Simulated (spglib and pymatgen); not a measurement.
Space group P4/mbm (No. 127); a = b = 12.618 Å, c = 4.260 Å, α = β = γ = 90.00°

```json
[
 {"atom": "Ho", "site": "2a", "symmetry": "4/m..", "x": "0.0000", "y": "0.0000", "z": "0.0000"},
 {"atom": "Ho", "site": "4h", "symmetry": "m.2m", "x": "0.1755", "y": "0.3245", "z": "0.5000"},
 {"atom": "Ho", "site": "4h", "symmetry": "m.2m", "x": "0.3839", "y": "0.1161", "z": "0.5000"},
 {"atom": "Si", "site": "4g", "symmetry": "m.2m", "x": "0.0657", "y": "0.4343", "z": "0.0000"},
 {"atom": "Si", "site": "8i", "symmetry": "m..", "x": "0.2007", "y": "0.1638", "z": "0.0000"},
 {"atom": "Si", "site": "8j", "symmetry": "m..", "x": "0.0035", "y": "0.1565", "z": "0.5000"},
 {"atom": "Ir", "site": "8i", "symmetry": "m..", "x": "0.0204", "y": "0.2457", "z": "0.0000"}
]
```

### Question
Generate every atomic position in the conventional cell.

### Answer
38 atoms, in fractional coordinates:

```
atom       x       y       z
----  ------  ------  ------
Ho    0.0000  0.0000  0.0000
Ho    0.5000  0.5000  0.0000
Ho    0.1755  0.3245  0.5000
Ho    0.3245  0.8245  0.5000
Ho    0.6755  0.1755  0.5000
Ho    0.8245  0.6755  0.5000
Ho    0.1161  0.6161  0.5000
Ho    0.3839  0.1161  0.5000
Ho    0.6161  0.8839  0.5000
Ho    0.8839  0.3839  0.5000
Si    0.0657  0.4343  0.0000
Si    0.4343  0.9343  0.0000
Si    0.5657  0.0657  0.0000
Si    0.9343  0.5657  0.0000
Si    0.1638  0.7993  0.0000
Si    0.2007  0.1638  0.0000
Si    0.2993  0.6638  0.0000
Si    0.3362  0.2993  0.0000
Si    0.6638  0.7007  0.0000
Si    0.7007  0.3362  0.0000
Si    0.7993  0.8362  0.0000
Si    0.8362  0.2007  0.0000
Si    0.0035  0.1565  0.5000
Si    0.1565  0.9965  0.5000
Si    0.3435  0.4965  0.5000
Si    0.4965  0.6565  0.5000
Si    0.5035  0.3435  0.5000
Si    0.6565  0.5035  0.5000
Si    0.8435  0.0035  0.5000
Si    0.9965  0.8435  0.5000
Ir    0.0204  0.2457  0.0000
Ir    0.2457  0.9796  0.0000
Ir    0.2543  0.4796  0.0000
Ir    0.4796  0.7457  0.0000
Ir    0.5204  0.2543  0.0000
Ir    0.7457  0.5204  0.0000
Ir    0.7543  0.0204  0.0000
Ir    0.9796  0.7543  0.0000
```

Coordinates from mp-1205124 of the Materials Project (computed, not measured). (spglib and pymatgen; tolerance 0.01 Å.)
